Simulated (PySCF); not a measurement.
Gas-phase reaction: 2 In(CH3)3 + 2 C3H7 (i-propyl) = 2 InH + 3 C4H10 (n-butane)

Energies from PySCF, thermal terms from the rigid-rotor harmonic-oscillator model, ideal gas at 1 bar. † marks an energy on the PBE0/def2-TZVP geometry and frequencies; other levels use their own. MP2 and CCSD(T) freeze the core. Open shells (unrestricted): C3H7 (i-propyl) (multiplicity 2); the rest are closed-shell singlets. B3LYP is the form with VWN-RPA correlation. In: scalar-relativistic def2 core potential, no spin-orbit coupling. InH: computed as isolated molecules; such fragments, hydroxides, amides, oligomers or adducts are transient or little studied in the gas. MP2 isn't extrapolated to the basis-set limit. CCSD(T) isn't extrapolated to the basis-set limit.

| level | ΔH°(298 K), kJ |
|---|---|
| B3LYP/def2-TZVP† | -315 |
| BLYP/def2-TZVP† | … |
| CCSD(T)/def2-SVP† | … |
| HF/def2-TZVP† | … |
| M06-2X/def2-TZVP† | -291 |
| MP2/def2-SVP† | -349 |
| PBE/def2-SVP | -350 |
| PBE0/def2-TZVP | … |
| LDA/def2-TZVP† | -313 |
| ωB97X-V/def2-TZVP† | -290 |

Q: Fill in the missing entries.

A: 
- BLYP/def2-TZVP†, ΔH°(298 K), kJ: -310
- CCSD(T)/def2-SVP†, ΔH°(298 K), kJ: -379
- HF/def2-TZVP†, ΔH°(298 K), kJ: -273
- PBE0/def2-TZVP, ΔH°(298 K), kJ: -288
